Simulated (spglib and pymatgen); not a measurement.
# Rb₂LiAlF₆: one structure

A powder of Rb₂LiAlF₆ is cubic.

Simulated powder pattern, Fe Kα, λ = 1.93735 Å (kinematic, ideal powder, no thermal factors, no anomalous dispersion; the 18 strongest lines at most, above 1 %, up to 2θ = 90°):

| 2θ (°) | I/Imax (%) |
|---|---|
| 23.53 | 15 |
| 27.24 | 40 |
| 38.90 | 100 |
| 45.97 | 1.2 |
| 48.14 | 83 |
| 56.19 | 60 |
| 63.54 | 20 |
| 70.45 | 36 |
| 75.43 | 3.4 |
| 83.52 | 35 |
| 88.29 | 1.8 |
| 89.88 | 12 |

Question: Index the lines and give the lattice centring and cell parameters.

Answer: With 1/d² = (h² + k² + l²)/a², the values of sin²θ stand in the ratios 3 : 4 : 8 : 11 : 12 : 16 : 20 : 24 : 27 : 32 : 35 : 36. Centring F, a = 8.2279 Å, b = 8.2279 Å, c = 8.2279 Å, α = 90.00°, β = 90.00°, γ = 90.00°. Lines: 23.53° (111), 27.24° (200), 38.90° (220), 45.97° (311), 48.14° (222), 56.19° (400), 63.54° (420), 70.45° (422), 75.43° (511)+(333), 83.52° (440), 88.29° (531), 89.88° (442)+(600). The structure behind the pattern has space group Fm-3m (No. 225); the lines alone need not fix it.

The structure is the DFT-relaxed one (GGA, GGA+U or r2SCAN) of Materials Project entry mp-1113747. Worked out with spglib and pymatgen to 0.01 Å.
